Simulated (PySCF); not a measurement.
Gas-phase reaction: H3SiNH2 + H2SiNH + 2 Si2H5 = 2 trisilylamine

Computed with PySCF and rigid-rotor harmonic-oscillator thermochemistry at 1 bar. † marks an energy on the PBE0/def2-TZVP geometry and frequencies. MP2 and CCSD(T) freeze the core. Open shells (unrestricted): Si2H5 (multiplicity 2); the rest are closed-shell singlets. B3LYP is the form with VWN-RPA correlation. H3SiNH2, H2SiNH, Si2H5: computed as isolated molecules; such fragments, hydroxides, amides, oligomers or adducts are transient or little studied in the gas. MP2 isn't extrapolated to the basis-set limit; its ΔH°(298 K) is -727.1 kJ in def2-SVP and -757.5 kJ in def2-TZVPP. CCSD(T) isn't extrapolated to the basis-set limit. The harmonic model lacks anharmonicity and excited electronic states, which grow with temperature; levels with a mode under 35 cm⁻¹ are left out. Internal rotation in H3SiNH2, Si2H5, trisilylamine is treated as a harmonic vibration of one conformer, which makes the entropy rough. Warning, large T1 diagnostic: H2SiNH (CCSD(T)/def2-SVP†).

ΔH° and ΔS° at 298 K: B3LYP/def2-TZVP† -671 kJ, -361 J/K; BLYP/def2-TZVP† -618 kJ, -361 J/K; CCSD(T)/def2-SVP† -700 kJ, -361 J/K; MP2/def2-TZVPP† -757 kJ, -361 J/K.

Problem. With the heat capacities included, give log10 K (1 bar) at 500, 600, 1200, 1600, 1800 K from B3LYP/def2-TZVP†, BLYP/def2-TZVP†, CCSD(T)/def2-SVP†, MP2/def2-TZVPP†.

Solution. 
| T (K) | B3LYP/def2-TZVP† | BLYP/def2-TZVP† | CCSD(T)/def2-SVP† | MP2/def2-TZVPP† |
|---|---|---|---|---|
| 500 | 51.2 | 45.6 | 54.2 | 60.2 |
| 600 | 39.5 | 34.9 | 42.1 | 47.0 |
| 1200 | 10.6 | 8.3 | 11.9 | 14.4 |
| 1600 | 3.5 | 1.8 | 4.5 | 6.4 |
| 1800 | 1.2 | -0.3 | 2.1 | 3.8 |
